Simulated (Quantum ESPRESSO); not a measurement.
## Quadrupole interaction in K2LiAsF6

```yaml
crystal:
  lattice:
    - [0.00000, 4.17240, 4.17240]
    - [4.17240, 0.00000, 4.17240]
    - [4.17240, 4.17240, 0.00000]
  atoms:
    - { symbol: K, position: [0.75000, 0.75000, 0.75000] }
    - { symbol: K, position: [0.25000, 0.25000, 0.25000] }
    - { symbol: Li, position: [0.50000, 0.50000, 0.50000] }
    - { symbol: As, position: [0.00000, 0.00000, 0.00000] }
    - { symbol: F, position: [0.75166, 0.24834, 0.24834] }
    - { symbol: F, position: [0.24834, 0.75166, 0.75166] }
    - { symbol: F, position: [0.24834, 0.75166, 0.24834] }
    - { symbol: F, position: [0.75166, 0.24834, 0.75166] }
    - { symbol: F, position: [0.24834, 0.24834, 0.75166] }
    - { symbol: F, position: [0.75166, 0.75166, 0.24834] }
```
The geometry is a computed Materials Project entry, not a measured one. It is K2LiAsF6 in Fm-3m; whether this form has been observed was not checked. Stability against distortions was not tested.

Convention: |Vzz| is the largest principal value, η_Q = (Vxx − Vyy)/Vzz, |C_Q| = |eQVzz/h|. Cores are frozen. Against all-electron runs on small test molecules, this scheme's |Vzz| missed by −6 to +4 % (−29 % in KF) on F. The structure is static (0 K, no zero-point motion).

Quadrupole moments taken as inputs (sizes, barn, from the tables of PySCF and pymatgen): ³⁹K 0.0585, ⁷Li 0.0401, ⁷⁵As 0.314.

**Question.** What do the calculations give at each independent site (field gradients by a PBE PAW density (pw.x of a modified build of Quantum ESPRESSO, JTH datasets) with the all-electron reconstruction of Petrilli and co-workers, 22.5 Ha, k-mesh 5×5×5 through Γ)?

**Answer.** 
```json
[
 {"site": "K (atoms 1, 2)", "site symmetry": "-43m", "Vzz (10²¹ V/m²)": "0", "η_Q": "–", "∣C_Q∣ (MHz)": "0 (³⁹K)"},
 {"site": "Li (atom 3)", "site symmetry": "m-3m", "Vzz (10²¹ V/m²)": "0", "η_Q": "–", "∣C_Q∣ (MHz)": "0 (⁷Li)"},
 {"site": "As (atom 4)", "site symmetry": "m-3m", "Vzz (10²¹ V/m²)": "0", "η_Q": "–", "∣C_Q∣ (MHz)": "0 (⁷⁵As)"},
 {"site": "F (atoms 5, 6, 7, 8, 9, 10)", "site symmetry": "4mm", "Vzz (10²¹ V/m²)": "8.08", "η_Q": "0.00", "∣C_Q∣ (MHz)": "–"}
]
```
